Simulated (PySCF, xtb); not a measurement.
Mo(NH)(F)2(Cl)2 (Cl2F2HMoN), SMILES [Mo]([F])([F])(=[NH])([Cl])[Cl], multiplicity 1.

Harmonic wavenumbers (cm⁻¹) from GFN2-xTB (xtb) at its own minimum, in rising order: 74, 149, 180, 239, 259, 265, 266, 266, 311, 441, 517, 598, 605, 1024, 3458.

Q: What does PBE-D3(BJ)/def2-SVP (PySCF) give at its own minimum? (An estimate is asked for; the answer gives what the named calculation found.)

A: 75, 159, 209, 224, 236, 265, 270, 338, 394, 441, 534, 630, 687, 1051, 3540. Paired by order, the mean absolute difference is 32 cm⁻¹ and the zero-point energies are 12.4 and 12.9 kcal/mol.
